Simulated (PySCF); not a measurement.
Gas-phase reaction: 3 Al2O + 4 H2 → Al(OH)3 + 5 AlH

Energies from PySCF (xtb for GFN2), thermal terms from the rigid-rotor harmonic-oscillator model, ideal gas at 1 bar. † marks an energy on the PBE0/def2-TZVP geometry and frequencies; other levels use their own. MP2 freezes the core. 6-31G* has spherical d functions here. All species are closed-shell singlets. B3LYP is the form with VWN-RPA correlation. Al(OH)3: computed as isolated molecules; such fragments, hydroxides, amides, oligomers or adducts are transient or little studied in the gas. MP2 isn't extrapolated to the basis-set limit.

| level | ΔH°(298 K), kJ |
|---|---|
| B3LYP/6-31G* | [?] |
| GFN2-xTB | 572 |
| HF/6-31G* | 614 |
| HF/def2-TZVP† | 611 |
| MP2/def2-TZVPP† | [?] |
| PBE0/def2-QZVP† | [?] |
| PBE0/def2-SVP† | 649 |
| ωB97X-V/def2-TZVP† | [?] |

Task: Fill in the missing entries.

Result: 
- B3LYP/6-31G*, ΔH°(298 K), kJ: 725
- MP2/def2-TZVPP†, ΔH°(298 K), kJ: 719
- PBE0/def2-QZVP†, ΔH°(298 K), kJ: 659
- ωB97X-V/def2-TZVP†, ΔH°(298 K), kJ: 677
